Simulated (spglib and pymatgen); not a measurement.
# Ti2Re: a form to analyse

Space group P-3m1 (No. 164); a = b = 4.373 Å, c = 2.837 Å, α = β = 90.00°, γ = 120.00°

```
atom  site  symmetry       x       y       z
----  ----  --------  ------  ------  ------
Ti      2d       3m.  0.3333  0.6667  0.2963
Re      1a      -3m.  0.0000  0.0000  0.0000
```

Q: Which reflections appear in the electron diffraction pattern down [1 -1 0]?

A: one of each Friedel pair, out to 0.98 1/Å (kinematic intensities, thin crystal, no double diffraction; above 0.5 % of the strongest):

| hkl | g (1/Å) | d (Å) | I (%) |
|---|---|---|---|
| 001 | 0.352 | 2.837 | 18 |
| 110 | 0.457 | 2.186 | 100 |
| 111 | 0.577 | 1.732 | 9.0 |
| 1 1 -1 | 0.577 | 1.732 | 9.0 |
| 002 | 0.705 | 1.419 | 0.7 |
| 112 | 0.840 | 1.190 | 0.6 |
| 1 1 -2 | 0.840 | 1.190 | 0.6 |
| 220 | 0.915 | 1.093 | 23 |
| 221 | 0.980 | 1.020 | 3.3 |
| 2 2 -1 | 0.980 | 1.020 | 3.3 |

Coordinates from mp-1018125 of the Materials Project (computed, not measured). Analysis: spglib and pymatgen, 0.01 Å.
